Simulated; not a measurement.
Input and output of a self-consistent single point for ZrC (I4mm, 2 atoms in the cell) (unnamed code).

Computed with PBE (plane waves, PAW; the unnamed code).

```
CELL_PARAMETERS angstrom
      0.00000     2.35705     2.35705
      2.35705     0.00000     2.35705
      2.35705     2.35705     0.00000
ATOMIC_POSITIONS crystal
  Zr 0.01061 0.01061 0.98939
  C  0.50000 0.50000 0.50000
```

Reference input (self-consistent single point, DFT, PBE, plane waves, default PAW files): basis.ecutwfc = 420 eV; kpoints.mp_grid.grid = 12 12 12; hamiltonian.xc = pbe; hamiltonian.pseudopotentials = {kind: paw} (the program's default PAW files); scf.occupations.method = fermi_dirac; scf.occupations.width = 0.1 eV. This run's input differs from it in these lines:

Input for the unnamed code:
```diff
@@ -10,3 +10,3 @@
 basis:
-  ecutwfc: 420.0
+  ecutwfc: 380.0
 kpoints:
```

Log, with long lists cut:

```
SCF iter   1: F=—  HF=-4436.483002 eV  |F-HF|=—  |Δ(HF+E_count)|=         —  Δρ=1.59e-3  dr2=4.62e-4  ethr=1.77e-3  ⟨swp⟩=5.0  Hψ=9809  notcnv=0
all-band conjugate gradients solve this SCF's bands
preconditioner: auto → none
SCF iter   2: F=—  HF=-4436.482637 eV  |F-HF|=—  |Δ(HF+E_count)|=   3.65e-4  Δρ=9.10e-4  dr2=1.82e-4  ethr=2.89e-6  ⟨swp⟩=2.2  Hψ=4310  notcnv=0
SCF iter   3: F=—  HF=-4436.482663 eV  |F-HF|=—  |Δ(HF+E_count)|=   2.59e-5  Δρ=2.61e-4  dr2=1.56e-5  ethr=1.14e-6  ⟨swp⟩=2.0  Hψ=2478  notcnv=0
SCF iter   4: F=—  HF=-4436.482656 eV  |F-HF|=—  |Δ(HF+E_count)|=   6.78e-6  Δρ=9.06e-5  dr2=1.63e-6  ethr=9.72e-8  ⟨swp⟩=2.2  Hψ=3109  notcnv=0
iter 5 did not close the SCF: its close was put off for the readings that it lacked (scf_convergence_deferred on its scf_iter line)
SCF iter   5: F=-4436.482656 eV  HF=-4436.482656 eV  |F-HF|=3.08e-8  |Δ(HF+E_count)|=   3.05e-7  Δρ=1.87e-5  dr2=6.20e-8  ethr=1.02e-8  ⟨swp⟩=2.0  Hψ=3254  notcnv=0
SCF iter   6: F=-4436.482656 eV  HF=-4436.482656 eV  |F-HF|=8.84e-9  |Δ(HF+E_count)|=   1.19e-9  Δρ=8.72e-6  dr2=1.27e-8  ethr=3.88e-10  ⟨swp⟩=2.0  Hψ=6676  notcnv=0
SCF 1 converged in 6 iterations: F = -4436.482656 eV  dr2 = 1.27e-8
Free energy (F): -4436.482656 eV
Internal energy: -4436.472234 eV  (E = F + TS)
E sigma→0 (E₀):  -4436.477445 eV
Entropy (-TS):   -0.010422 eV (-5.211 meV/atom)
Fermi energy:    14.742363 eV
--- Forces (eV/Å), atoms counted from 1 ---
  atom   1  Zr     0.00000000     0.00000000    -0.33452416
  atom   2  C      0.00000000     0.00000000     0.33449679
--- Stress (GPa, compression-positive) ---
       -0.733429       0.000000       0.000000
        0.000000      -0.733429       0.000000
        0.000000       0.000000      -0.094455
  P = ⅓ Tr σ = -0.5204 GPa (-5.204 kbar)
  The stress holds the Pulay correction. Without it, at fixed plane waves, as pw.x and ABINIT print it: P = -1.1448 GPa
```

The run converged in 6 iterations. Against the reference run the free energy rises by 4.6 meV/atom, the pressure hardly changes (-0.54 to -0.52 GPa) and the largest force moves little (0.333 to 0.335 eV/Å).

The starting cell has typed, rounded lattice constants, without a prior relaxation at this level. Its lattice was rescaled by up to half a per cent. One atom was moved a little off its site on purpose. The unnamed code's pressure includes its estimate of the finite-basis (Pulay) stress. Without the estimate this run gives -1.14 GPa. The cutoff lies below the one recommended for these files.
